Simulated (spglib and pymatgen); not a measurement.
V₃Co is taken in the cubic space group Pm-3n (No. 223), the A15 (Cr3Si type) structure, Pearson symbol cP8. Lattice parameters: a = 4.6205 Å, b = 4.6205 Å, c = 4.6205 Å, α = 90.00°, β = 90.00°, γ = 90.00°. V on 6c sees 2 V at 2.310 Å and 8 V at 2.829 Å and 4 Co at 2.583 Å. Co on 2a sees 12 V at 2.583 Å. (Neighbours: up to the widest gap in distance over summed covalent radii, below 1.35, at either atom.)

### Question
List the strongest reflections for Cu Kα1 radiation (λ = 1.54056 Å).

### Answer
Simulated powder pattern, Cu Kα1, λ = 1.54056 Å (kinematic, ideal powder, no thermal factors, no anomalous dispersion; the 30 strongest lines at most, above 1 %, up to 2θ = 90°):

```json
[
 {"2θ (°)": "27.27", "I/Imax (%)": "2.5", "hkl": "(110)"},
 {"2θ (°)": "38.95", "I/Imax (%)": "45", "hkl": "(200)"},
 {"2θ (°)": "43.77", "I/Imax (%)": "100", "hkl": "(210)"},
 {"2θ (°)": "48.20", "I/Imax (%)": "94", "hkl": "(211)"},
 {"2θ (°)": "70.55", "I/Imax (%)": "5.1", "hkl": "(222)"},
 {"2θ (°)": "73.89", "I/Imax (%)": "18", "hkl": "(320)"},
 {"2θ (°)": "77.18", "I/Imax (%)": "40", "hkl": "(321)"},
 {"2θ (°)": "83.65", "I/Imax (%)": "14", "hkl": "(400)"}
]
```

Coordinates from mp-1585 of the Materials Project (computed, not measured). (spglib and pymatgen; tolerance 0.01 Å.)
